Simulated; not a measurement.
**What each level gives and costs: Na2ScAgF6 (P1, 10 atoms in the cell)**

Cell: a = 6.2220 Å, b = 6.2220 Å, c = 6.2220 Å, α = 60.00°, β = 60.00°, γ = 60.00°.

Program: an electronic-structure code, default PAW files made with PBE; each row names its functional.

Base settings: basis.ecutwfc = 30.9 Ry; kpoints.mp_grid.grid = 2 2 2; hamiltonian.xc = pbe0; hamiltonian.pseudopotentials = {kind: paw} (the program's default PAW files); scf.occupations.method = fixed.

Differences are taken from PBE0, a reference of convenience: it is no measurement, and no ranking of the functionals follows.

Core times come from one kind of shared machine and are given to one figure; runs under 30 s give none.

The starting cell comes from a database of computed structures (which also holds hypothetical and non-ambient phases and stackings), without a prior relaxation at this level. Its atoms were displaced at random from the sites of space group no. 225. In the base run, forces exceed 1 eV/Å. The program's pressure includes its estimate of the finite-basis (Pulay) stress.

| level | gap on the mesh less reference (eV) | pressure less reference (GPa) | largest difference in the force on any atom (eV/Å) | core time / reference (rough) |
|---|---|---|---|---|
| PBEsol | -2.604 | -1.04 | 0.213 | – |
| HSE06 | -0.769 | 0.06 | 0.012 | 1 |
| PBE0 | 0.000 | 0.00 | 0.000 | 1 |

PBEsol ran in under 30 s, against roughly 100 s for PBE0.

Keys are those of the program.
